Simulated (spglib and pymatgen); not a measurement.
**PrTiGe: one structure**

A powder of PrTiGe is tetragonal.

Simulated powder pattern, Cu Kα, λ = 1.54184 Å (kinematic, ideal powder, no thermal factors, no anomalous dispersion; the 18 strongest lines at most, above 1 %, up to 2θ = 90°):

| 2θ (°) | I/Imax (%) |
|---|---|
| 21.94 | 10 |
| 24.17 | 11 |
| 30.58 | 57 |
| 30.90 | 100 |
| 32.57 | 47 |
| 33.17 | 17 |
| 37.96 | 60 |
| 39.87 | 22 |
| 43.80 | 52 |
| 50.15 | 18 |
| 54.56 | 40 |
| 56.02 | 14 |
| 60.71 | 13 |
| 61.45 | 19 |
| 63.67 | 16 |
| 68.74 | 14 |
| 76.59 | 14 |
| 78.48 | 19 |

Assign Miller indices and find the cell.

Centring P, a = b = 4.134 Å, c = 8.103 Å, α = β = γ = 90.00°. Lines: 21.94° (002), 24.17° (101), 30.58° (110), 30.90° (102), 32.57° (111), 33.17° (003), 37.96° (112), 39.87° (103), 43.80° (200), 50.15° (104), 54.56° (212), 56.02° (203), 60.71° (213), 61.45° (105), 63.67° (220), 68.74° (214), 76.59° (312), 78.48° (215). The structure behind the pattern has space group P4/nmm, origin choice 1 (No. 129); the lines alone need not fix it.

Coordinates from mp-21463 of the Materials Project (computed, not measured). (spglib and pymatgen; tolerance 0.01 Å.)
